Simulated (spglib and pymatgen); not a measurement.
Input:

```cif
data_Hf4O12Sr4
_chemical_formula_sum 'Sr4 Hf4 O12'
_space_group_name_H-M_alt 'P 1'
_space_group_IT_number 1
_cell_length_a 5.77701
_cell_length_b 8.14071
_cell_length_c 5.76053
_cell_angle_alpha 90.000
_cell_angle_beta 90.000
_cell_angle_gamma 90.000
loop_
_space_group_symop_operation_xyz
  'x, y, z'
loop_
_atom_site_label
_atom_site_type_symbol
_atom_site_fract_x
_atom_site_fract_y
_atom_site_fract_z
_atom_site_occupancy
Sr1 Sr 0.52440 0.25000 0.50522 1
Sr2 Sr 0.47560 0.75000 0.49478 1
Sr3 Sr 0.97560 0.75000 0.00522 1
Sr4 Sr 0.02440 0.25000 0.99478 1
Hf1 Hf 0.00000 0.00000 0.50000 1
Hf2 Hf 0.50000 0.00000 0.00000 1
Hf3 Hf 0.50000 0.50000 0.00000 1
Hf4 Hf 0.00000 0.50000 0.50000 1
O1 O 0.28071 0.46524 0.71931 1
O2 O 0.71929 0.53476 0.28069 1
O3 O 0.21929 0.53476 0.21931 1
O4 O 0.78071 0.46524 0.78069 1
O5 O 0.78071 0.03476 0.78069 1
O6 O 0.21929 0.96524 0.21931 1
O7 O 0.71929 0.96524 0.28069 1
O8 O 0.28071 0.03476 0.71931 1
O9 O 0.98661 0.25000 0.43366 1
O10 O 0.01339 0.75000 0.56634 1
O11 O 0.51339 0.75000 0.93366 1
O12 O 0.48661 0.25000 0.06634 1
```

### Question
What is the symmetry of this crystal? Give space group, standard cell and sites.

### Answer
Orthorhombic, point group mmm, Pearson symbol oP20; the primitive cell holds 20 atoms. Sites, in one of the equivalent choices of origin:

Space group Pnma (No. 62); a = 5.7770 Å, b = 8.1407 Å, c = 5.7605 Å, α = 90.00°, β = 90.00°, γ = 90.00°

| atom | site | symmetry | x | y | z |
|---|---|---|---|---|---|
| Sr | 4c | .m. | 0.0244 | 0.2500 | 0.9948 |
| Hf | 4b | -1 | 0.0000 | 0.0000 | 0.5000 |
| O | 8d | 1 | 0.2193 | 0.5348 | 0.2193 |
| O | 4c | .m. | 0.4866 | 0.2500 | 0.0663 |

Structure: Materials Project mp-3378, relaxed with DFT. Analysis: spglib and pymatgen, 0.01 Å.
